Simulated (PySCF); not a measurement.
Gas-phase reaction: 4 C2H6 → 5 CH4 + C3H4 (allene)

Method: PySCF energies (xtb for GFN2) plus ideal-gas RRHO corrections (1 bar). 'Table' is the NASA 1993 thermochemical table (part measured, part estimated). † marks an energy on the PBE0/def2-TZVP geometry and frequencies; other levels use their own. MP2 freezes the core. 6-31G* has spherical d functions here. All species are closed-shell singlets. B3LYP is the form with VWN-RPA correlation. MP2 isn't extrapolated to the basis-set limit; its ΔH°(298 K) is 192.2 kJ in def2-SVP and 168.9 kJ in def2-TZVPP. The harmonic model lacks anharmonicity and excited electronic states, which grow with temperature; levels with a mode under 35 cm⁻¹ are left out. Internal rotation in C2H6 is treated as a harmonic vibration of one conformer, which makes the entropy rough.

```tsv
level	ΔH°(298 K), kJ	minus table	ΔG°(1400 K), kJ
table	153.3	-	-215.4
B3LYP/6-31G*	156.2	2.9	-215.2
BLYP/def2-TZVP†	86.4	-66.9	-285.4
GFN2-xTB	213.6	60.3	-161.3
HF/6-31G*	167.3	14.0	-207.1
HF/def2-TZVP†	136.9	-16.4	-234.9
MP2/def2-SVP†	192.2	38.9	-179.6
PBE0/def2-QZVP†	173.1	19.8	-198.7
r2SCAN/def2-TZVP†	151.3	-2.0	-220.5
LDA/def2-TZVP†	215.3	62.0	-156.5
ωB97M-V/def2-TZVP†	158.8	5.5	-213.0
ωB97X-V/def2-TZVP†	179.4	26.1	-192.4
```
